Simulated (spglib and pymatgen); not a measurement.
The cell below is in an arbitrary setting: basis, origin, orientation and order of atoms are not standard.

```xyz
12
Lattice="6.3659 -16.2579 10.4893 1.1191 -7.7735 7.0482 6.8071 -18.2400 7.1495" Properties=species:S:1:pos:R:3 pbc="T T T"
O      2.8288    -7.5072     3.9191
O      5.6201   -15.0635     6.4850
O      1.5959    -4.3584     1.8875
O      6.8446   -18.1909     8.5027
O     10.0276   -26.3198    13.7474
O      4.0617   -10.6560     5.9507
O      8.8030   -23.1924    11.7296
Sr     4.8380   -12.6385     7.2297
Sr     6.0117   -15.6361     9.1638
Sr     7.1855   -18.6338    11.0978
Ti     3.4496    -9.0927     4.9420
Ti     2.2080    -5.9217     2.8962
```

Determine the space group and list the independent atoms.

Tetragonal, point group 4/mmm, Pearson symbol tI24; the primitive cell holds 12 atoms. Sites, in one of the equivalent choices of origin:

Space group I4/mmm (No. 139); a = b = 3.9087 Å, c = 20.3684 Å, α = β = γ = 90.00°

| atom | site | symmetry | x | y | z |
|---|---|---|---|---|---|
| Sr | 4e | 4mm | 0.0000 | 0.0000 | 0.3156 |
| Sr | 2b | 4/mmm | 0.0000 | 0.0000 | 0.5000 |
| Ti | 4e | 4mm | 0.0000 | 0.0000 | 0.0975 |
| O | 8g | 2mm. | 0.0000 | 0.5000 | 0.0962 |
| O | 4e | 4mm | 0.0000 | 0.0000 | 0.1937 |
| O | 2a | 4/mmm | 0.0000 | 0.0000 | 0.0000 |

The structure is the DFT-relaxed one (GGA, GGA+U or r2SCAN) of Materials Project entry mp-3349. (spglib and pymatgen; tolerance 0.01 Å.)
